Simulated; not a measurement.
Worked example: self-consistent single point of a (001) slab of TePd (parent structure as set up here; 8 atoms in the cell) in the unnamed code.

Method of the run: PBE (plane waves, PAW; the unnamed code).

The change in words: lattice scaled in the plane by 1.03. Reference geometry:
```
CELL_PARAMETERS angstrom
      4.16162     0.00000     0.00000
     -2.08081     3.60407     0.00000
      0.00000     0.00000    20.15050
ATOMIC_POSITIONS crystal
  Te 0.33333 0.66667 0.24813
  Te 0.66667 0.33333 0.39205
  Te 0.33333 0.66667 0.53598
  Te 0.66667 0.33333 0.67990
  Pd 0.00000 0.00000 0.46402
  Pd 0.00000 0.00000 0.32010
  Pd 0.00000 0.00000 0.75187
  Pd 0.00000 0.00000 0.60794
```

Reference input (self-consistent single point, DFT, PBE, plane waves, default PAW files): kpoints.mp_grid.grid = 9 9 1; hamiltonian.xc = pbe; hamiltonian.pseudopotentials = {kind: paw} (the program's default PAW files); scf.occupations.method = cold; scf.occupations.width = 0.02 Ry. This run's input differs from it in these lines:

```diff
@@ -3,4 +3,4 @@
   lattice:
-    - [4.161623, 0.000000, 0.000000]
-    - [-2.080811, 3.604071, 0.000000]
+    - [4.286472, 0.000000, 0.000000]
+    - [-2.143235, 3.712193, 0.000000]
     - [0.000000, 0.000000, 20.150500]
```

Output (repeated stretches shortened):

```
SCF iter   1: F=—  HF=-55812.174282 eV  |F-HF|=—  |Δ(HF+E_count)|=         —  Δρ=4.85e-3  dr2=1.17e0  ethr=1.77e-3  ⟨swp⟩=8.2  Hψ=4105  notcnv=0
all-band conjugate gradients solve this SCF's bands
preconditioner: auto → LDOS
SCF iter   2: F=—  HF=-55812.154432 eV  |F-HF|=—  |Δ(HF+E_count)|=   1.99e-2  S|Δr|=    0.00e0  Δρ=1.69e-3  dr2=1.29e-2  ethr=8.57e-4  ⟨swp⟩=1.0  Hψ=1140  notcnv=0  defer=4
   [... lines left out ...]
SCF iter   6: F=—  HF=-55812.154007 eV  |F-HF|=—  |Δ(HF+E_count)|=   2.65e-4  S|Δr|=    0.00e0  Δρ=1.57e-5  dr2=1.19e-6  ethr=8.45e-9  ⟨swp⟩=2.0  Hψ=1286  notcnv=0  defer=4
SCF iter   7: F=—  HF=-55812.154006 eV  |F-HF|=—  |Δ(HF+E_count)|=   1.56e-7  S|Δr|=    0.00e0  Δρ=4.62e-6  dr2=1.21e-7  ethr=8.72e-10  ⟨swp⟩=2.0  Hψ=1431  notcnv=0  defer=4
SCF iter   8: F=-55812.154007 eV  HF=-55812.154007 eV  |F-HF|=2.76e-9  |Δ(HF+E_count)|=   1.10e-7  S|Δr|=    0.00e0  Δρ=1.71e-6  dr2=1.30e-8  ethr=7.35e-11  ⟨swp⟩=13.1  Hψ=4358  notcnv=0
SCF 1 converged in 8 iterations: F = -55812.154007 eV  dr2 = 1.30e-8
Stability not checked (fill_not_monotonic)
Free energy (F): -55812.154007 eV
Internal energy: -55812.143505 eV  (E = F + TS)
E sigma→0 (E₀):  -55812.150506 eV
Entropy (-TS):   -0.010501 eV (-1.313 meV/atom)
Fermi energy:    5.564929 eV
--- Forces (eV/Å), atoms counted from 1 ---
  atom   1  Te     0.00000000     0.00000000     1.06475916
  atom   2  Te     0.00000000    -0.00000000    -0.30498371
  atom   3  Te     0.00000000     0.00000000     0.05103579
  atom   4  Te    -0.00000000    -0.00000000     0.87602766
   [... lines left out ...]
  atom   8  Pd     0.00000000     0.00000000    -0.06177061
--- Stress (GPa, compression-positive) ---
       -4.213148      -0.000000       0.000000
       -0.000000      -4.213148       0.000000
        0.000000       0.000000      -2.961095
  P = ⅓ Tr σ = -3.7958 GPa (-37.958 kbar)
  The stress holds the Pulay correction. Without it, at fixed plane waves, as pw.x and ABINIT print it: P = -3.8198 GPa
```

The run converged in 8 iterations. Against the reference run the free energy goes up by 41.6 meV/atom and the largest force goes from 1.078 to 1.173 eV/Å.

The starting cell was generated: these elements placed on a structure prototype, without a prior relaxation; it need not be a known phase or ordering of this composition. The slab is cut from that crystal, and its faces are unrelaxed. For this run, on top of that: lattice scaled in the plane by 1.03. Spin-orbit coupling is off. Spin polarisation is off. The two faces of this cut differ, and no dipole correction was used. Forces in this geometry exceed 1 eV/Å.

Keys are those of the unnamed code.
